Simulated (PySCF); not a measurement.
Gas-phase reaction: 5 SnF₄ + SnH₂ = 2 HF + 6 SnF₃

Computed with PySCF and rigid-rotor harmonic-oscillator thermochemistry at 1 bar. † marks an energy on the PBE0/def2-TZVP geometry and frequencies; other levels use their own. Open shells (unrestricted): SnF₃ (multiplicity 2); the rest are closed-shell singlets. Sn: scalar-relativistic def2 core potential, no spin-orbit coupling. SnH₂, SnF₃: computed as isolated molecules; such fragments, hydroxides, amides, oligomers or adducts are transient or little studied in the gas.

PBE/def2-TZVP† gives ΔH°(298 K) = 252 kJ.

**Question.** What do M06-2X/def2-TZVP†, ωB97X-V/def2-TZVP†, PBE/def2-SVP give?

**Answer.** M06-2X/def2-TZVP†: 327 kJ; ωB97X-V/def2-TZVP†: 403 kJ; PBE/def2-SVP: 262 kJ. For scale, ΔH°(298 K) is 252 kJ at this level, 364 kJ at ωB97M-V/def2-TZVP†, and runs from 214 to 423 kJ over the 17 levels computed.
